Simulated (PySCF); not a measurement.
Series CXY, Y = H, computed as singlets and as triplets. Gas-phase values, no solvent. One relaxed conformer stands for each flexible species; it need not be the lowest. Strings in code marks are SMILES.

Computed with PBE0-D3(BJ)/def2-TZVP run with PySCF. 

```csv
species,highest occupied spin orbital (eV)
"X = H, multiplicity 3 (`[CH2]` (lower triplet))",-7.17
"X = methyl, multiplicity 3 (`[CH]C` (lower triplet))",-6.10
"X = fluoro, multiplicity 3 (`[CH]F` (excited triplet))",-6.46
"X = chloro, multiplicity 3 (`[CH]Cl` (triplet; the order of the spin states depends on the level))",-6.41
"X = hydroxy, multiplicity 3 (`[CH]O` (excited triplet; H–C–O–H torsion 102°))",-5.97
"X = cyano, multiplicity 3 (`[CH]C#N` (lower triplet))",-8.07
"X = ethynyl, multiplicity 3 (`[CH]C#C` (lower triplet))",-6.55
"X = mercapto, multiplicity 1 (`S[CH]` (lower singlet; H–C–S–H torsion 0°))",–
"X = mercapto, multiplicity 3 (`S[CH]` (excited triplet; H–C–S–H torsion 98°))",-6.35
"X = formyl, multiplicity 1 (`[CH]C=O` (singlet; the order of the spin states depends on the level; H–C–C–O torsion 83°))",–
"X = isocyano, multiplicity 3 (`[C-]#[N+][CH]` (lower triplet))",-7.17
"X = AlH2, multiplicity 3 (`[AlH2][CH]` (lower triplet))",-7.03
```
